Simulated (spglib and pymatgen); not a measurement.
Simulated powder pattern, Co Kα, λ = 1.79026 Å (kinematic, ideal powder, no thermal factors, no anomalous dispersion; the 14 strongest lines at most, above 1 %, up to 2θ = 90°):

```tsv
2θ (°)	I/Imax (%)
22.25	40
26.51	13
34.88	100
45.39	21
46.81	57
52.41	26
53.34	4.4
54.60	2.1
59.68	22
67.25	40
77.00	11
79.09	21
86.94	11
89.17	6.6
```

**Question.** Pick the candidate that matches the pattern.
(A) SrSbPt, P-6m2 (No. 187), a = b = 4.5072 Å, c = 4.6400 Å, α = β = 90.00°, γ = 120.00°
(B) Sr(CdSb)2, P-3m1 (No. 164), a = b = 4.7528 Å, c = 7.8931 Å, α = β = 90.00°, γ = 120.00°
(C) SrAsPt, P6₃/mmc (No. 194), a = b = 4.2575 Å, c = 9.0635 Å, α = β = 90.00°, γ = 120.00°
(D) SrGe3Pt, I4mm (No. 107), a = b = 4.5132 Å, c = 10.1216 Å, α = β = γ = 90.00°

**Answer.** A, SrSbPt, P-6m2 (No. 187), a = b = 4.5072 Å, c = 4.6400 Å, α = β = 90.00°, γ = 120.00°

Other candidates: SrAsPt, DFT-relaxed, Materials Project mp-8456; Sr(CdSb)2, DFT-relaxed, Materials Project mp-7432; SrGe3Pt, DFT-relaxed, Materials Project mp-1068239.

Coordinates from mp-8605 of the Materials Project (computed, not measured). (spglib and pymatgen; tolerance 0.01 Å.)
